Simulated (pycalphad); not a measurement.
Computed with pycalphad from the COST 507 light-alloy database (1999), at 1 atm. The data set is of 1999 and partly superseded. Diffusion is slow at the low end, where real alloys seldom reach equilibrium.

Molar enthalpy of Mg-0.9676Li-0.4319Al (wt.%) in equilibrium (SER reference):

| T (K) | H (kJ/mol) | phases |
|---|---|---|
| 1050 | 30.10 | LIQUID |
| 1010 | 28.74 | LIQUID |
| 970 | 27.37 | LIQUID |
| 950 | 26.69 | LIQUID |
| 930 | 26.01 | LIQUID |
| 890 | 16.51 | HCP_A3 |
| 870 | 15.87 | HCP_A3 |
| 850 | 15.25 | HCP_A3 |
| 810 | 14.02 | HCP_A3 |
| 770 | 12.80 | HCP_A3 |
| 730 | 11.61 | HCP_A3 |
| 690 | 10.43 | HCP_A3 |
| 650 | 9.27 | HCP_A3 |
| 610 | 8.13 | HCP_A3 |
| 570 | 7.01 | HCP_A3 |
| 530 | 5.90 | HCP_A3 |
| 490 | 4.81 | HCP_A3 |
| 450 | 3.67 | HCP_A3 + ALLI |
| 410 | 2.54 | HCP_A3 + ALLI |
| 370 | 1.47 | HCP_A3 + ALLI |

Cooling from 930 K to 890 K, across the freezing range, releases 9.5 kJ/mol, or 400 J/g. The slope is 34 J/(mol K) in the liquid and 32 J/(mol K) just below the solidus, where it includes any heat of precipitation. Liquidus 914 K, solidus 907 K. Changes were sought between steps of 20 K, so a narrower field can be missed.

Database names, with the compositions (at.%) that they take in these runs: ALLI: Li 50 Al 49 Mg 1. HCP_A3 is hcp.
